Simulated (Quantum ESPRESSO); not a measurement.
Cs₂LiScCl₆, space group Fm-3m (No. 225):

```yaml
crystal:
  lattice:
    - [0.00000, 5.20595, 5.20595]
    - [5.20595, 0.00000, 5.20595]
    - [5.20595, 5.20595, 0.00000]
  atoms:
    - { symbol: Cs, position: [0.75000, 0.75000, 0.75000] }
    - { symbol: Cs, position: [0.25000, 0.25000, 0.25000] }
    - { symbol: Li, position: [0.50000, 0.50000, 0.50000] }
    - { symbol: Sc, position: [0.00000, 0.00000, 0.00000] }
    - { symbol: Cl, position: [0.75814, 0.24186, 0.24186] }
    - { symbol: Cl, position: [0.24186, 0.75814, 0.75814] }
    - { symbol: Cl, position: [0.24186, 0.75814, 0.24186] }
    - { symbol: Cl, position: [0.75814, 0.24186, 0.75814] }
    - { symbol: Cl, position: [0.24186, 0.24186, 0.75814] }
    - { symbol: Cl, position: [0.75814, 0.75814, 0.24186] }
```
Geometry: a computed entry of the Materials Project; it was not checked against measured cells. It is Cs2LiScCl6 in Fm-3m; whether this form has been observed was not checked. Stability against distortions was not tested. The run has no spin polarisation.

```csv
site,Wyckoff letter,site symmetry
Cs,c,-43m
Li,b,m-3m
Sc,a,m-3m
Cl,e,4mm
```

Cores are frozen. Against all-electron runs on small test molecules, this scheme's |Vzz| missed by −3 to −9 % on Cl.

Question: Where does symmetry force the field gradient to vanish or to be axial, and what does a PBE PAW density (pw.x of a modified build of Quantum ESPRESSO, JTH datasets) with the all-electron reconstruction of Petrilli and co-workers give?

Answer: 
| site | by symmetry | Vzz (a.u.) | η_Q |
|---|---|---|---|
| Cs | vanishes (cubic site) | 0 | – |
| Li | vanishes (cubic site) | 0 | – |
| Sc | vanishes (cubic site) | 0 | – |
| Cl | axial, η = 0 (an axis of order 3 or more) | 0.715 | 0.00 |
